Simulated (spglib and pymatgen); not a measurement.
Sr$_{2}$SnS$_{5}$: one structure

This cell was written in a non-standard basis with a shifted origin.

```
Sr2SnS5
1.0
   -6.69558    -4.58861     9.47070
   11.13097   -11.95287     0.29979
   -3.30826    -2.80611    10.95078
S Sn Sr
20 4 8
Direct
  0.52957   0.75836   0.63253
  0.39217   0.62096   0.26993
  0.37627   0.58646   0.98503
  0.26177   0.96296   0.26393
  0.10907   0.29286   0.75223
  0.83187   0.01146   0.44613
  0.75557   0.68966   0.65653
  0.77017   0.46296   0.02833
  0.65347   0.86786   0.12453
  0.90267   0.08646   0.06023
  0.22357   0.91636   0.80213
  0.72977   0.18966   0.18233
  0.18827   0.36786   0.35793
  0.29707   0.51146   0.74913
  0.88697   0.68966   0.02513
  0.59837   0.18966   0.81373
  0.09317   0.25836   0.06893
  0.71517   0.41636   0.58333
  0.58267   0.79286   0.88023
  0.95577   0.12096   0.70633
  0.07227   0.32056   0.27653
  0.67487   0.82056   0.30053
  0.41307   0.55876   0.43573
  0.81047   0.05876   0.66493
  0.16067   0.86806   0.12853
  0.44667   0.11836   0.71323
  0.03867   0.76096   0.62123
  0.68147   0.36806   0.35353
  0.89607   0.61836   0.26823
  0.32467   0.01126   0.46453
  0.80387   0.51126   0.73113
  0.58927   0.26096   0.07503
```

Q: Find the space group, the conventional cell and the occupied Wyckoff positions.

A: Orthorhombic, point group 222, Pearson symbol oP32; the primitive cell holds 32 atoms. Sites, in one of the equivalent choices of origin:

Space group P2₁2₁2 (No. 18); a = 11.779 Å, b = 15.812 Å, c = 4.104 Å, α = β = γ = 90.00°

```json
[
 {"atom": "Sr", "site": "4c", "symmetry": "1", "x": "0.2478", "y": "0.0713", "z": "0.0253"},
 {"atom": "Sr", "site": "4c", "symmetry": "1", "x": "0.1229", "y": "0.8216", "z": "0.0104"},
 {"atom": "Sn", "site": "4c", "symmetry": "1", "x": "0.0633", "y": "0.3691", "z": "0.5513"},
 {"atom": "S", "site": "4c", "symmetry": "1", "x": "0.0508", "y": "0.1032", "z": "0.5132"},
 {"atom": "S", "site": "2b", "symmetry": "..2", "x": "0.5000", "y": "0.0000", "z": "0.1057"},
 {"atom": "S", "site": "4c", "symmetry": "1", "x": "0.3659", "y": "0.1782", "z": "0.5174"},
 {"atom": "S", "site": "4c", "symmetry": "1", "x": "0.1136", "y": "0.2733", "z": "0.0042"},
 {"atom": "S", "site": "4c", "symmetry": "1", "x": "0.2500", "y": "0.4313", "z": "0.4682"},
 {"atom": "S", "site": "2a", "symmetry": "..2", "x": "0.0000", "y": "0.0000", "z": "0.2371"}
]
```

The structure is the DFT-relaxed one (GGA, GGA+U or r2SCAN) of Materials Project entry mp-1218773. Worked out with spglib and pymatgen to 0.01 Å.
